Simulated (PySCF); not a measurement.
Gas-phase reaction: 6 CH3SiH2 + C6H6 → 6 vinylsilane

Energies from PySCF (xtb for GFN2), thermal terms from the rigid-rotor harmonic-oscillator model, ideal gas at 1 bar. † marks an energy on the PBE0/def2-TZVP geometry and frequencies; other levels use their own. MP2 and CCSD(T) freeze the core. 6-31G* has spherical d functions here. Open shells (unrestricted): CH3SiH2 (multiplicity 2); the rest are closed-shell singlets. GFN2 has no spin-polarisation term. CH3SiH2: computed as isolated molecules; such fragments, hydroxides, amides, oligomers or adducts are transient or little studied in the gas. MP2 isn't extrapolated to the basis-set limit; its ΔH°(298 K) is -270.4 kJ in def2-SVP and -315.2 kJ in def2-TZVPP. CCSD(T) isn't extrapolated to the basis-set limit. The harmonic model lacks anharmonicity and excited electronic states, which grow with temperature; levels with a mode under 35 cm⁻¹ are left out. Internal rotation in CH3SiH2, vinylsilane is treated as a harmonic vibration of one conformer, which makes the entropy rough.

| level | ΔE electronic, kJ | ΔH°(298 K), kJ | ΔS°(298 K), J/K | ΔG°(1200 K), kJ |
|---|---|---|---|---|
| CCSD(T)/def2-SVP† | -316 | -337 | -158 | -160 |
| GFN2-xTB | -451 | -494 | -137 | -356 |
| HF/6-31G* | -160 | -178 | -165 | 9 |
| HF/def2-TZVP† | -192 | -213 | -158 | -35 |
| M06-2X/def2-TZVP† | -290 | -311 | -158 | -133 |
| MP2/def2-SVP† | -249 | -270 | -158 | -93 |
| PBE0/def2-TZVP | -223 | -244 | -158 | -66 |
| ωB97M-V/def2-TZVP† | -367 | -388 | -158 | -210 |
| ωB97X-V/def2-TZVP† | -345 | -366 | -158 | -189 |
ΔH° is lowest at GFN2-xTB and highest at HF/6-31G*. No reference value is set beside these.
